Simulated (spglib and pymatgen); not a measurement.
# GdMgNi4 in F-43m

Space group F-43m (No. 216); a = b = c = 6.9629 Å, α = β = γ = 90.00°

| atom | site | symmetry | x | y | z |
|---|---|---|---|---|---|
| Gd | 4a | -43m | 0.0000 | 0.0000 | 0.0000 |
| Mg | 4d | -43m | 0.7500 | 0.7500 | 0.7500 |
| Ni | 16e | .3m | 0.3764 | 0.3764 | 0.3764 |

Task: List all atoms of the conventional cell.

Result: 24 atoms, in fractional coordinates:

| atom | x | y | z |
|---|---|---|---|
| Gd | 0.0000 | 0.0000 | 0.0000 |
| Gd | 0.0000 | 0.5000 | 0.5000 |
| Gd | 0.5000 | 0.0000 | 0.5000 |
| Gd | 0.5000 | 0.5000 | 0.0000 |
| Mg | 0.2500 | 0.2500 | 0.7500 |
| Mg | 0.2500 | 0.7500 | 0.2500 |
| Mg | 0.7500 | 0.2500 | 0.2500 |
| Mg | 0.7500 | 0.7500 | 0.7500 |
| Ni | 0.1236 | 0.1236 | 0.3764 |
| Ni | 0.1236 | 0.3764 | 0.1236 |
| Ni | 0.1236 | 0.6236 | 0.8764 |
| Ni | 0.1236 | 0.8764 | 0.6236 |
| Ni | 0.3764 | 0.1236 | 0.1236 |
| Ni | 0.3764 | 0.3764 | 0.3764 |
| Ni | 0.3764 | 0.6236 | 0.6236 |
| Ni | 0.3764 | 0.8764 | 0.8764 |
| Ni | 0.6236 | 0.1236 | 0.8764 |
| Ni | 0.6236 | 0.3764 | 0.6236 |
| Ni | 0.6236 | 0.6236 | 0.3764 |
| Ni | 0.6236 | 0.8764 | 0.1236 |
| Ni | 0.8764 | 0.1236 | 0.6236 |
| Ni | 0.8764 | 0.3764 | 0.8764 |
| Ni | 0.8764 | 0.6236 | 0.1236 |
| Ni | 0.8764 | 0.8764 | 0.3764 |

Structure: Materials Project mp-977381, relaxed with DFT. Analysis: spglib and pymatgen, 0.01 Å.
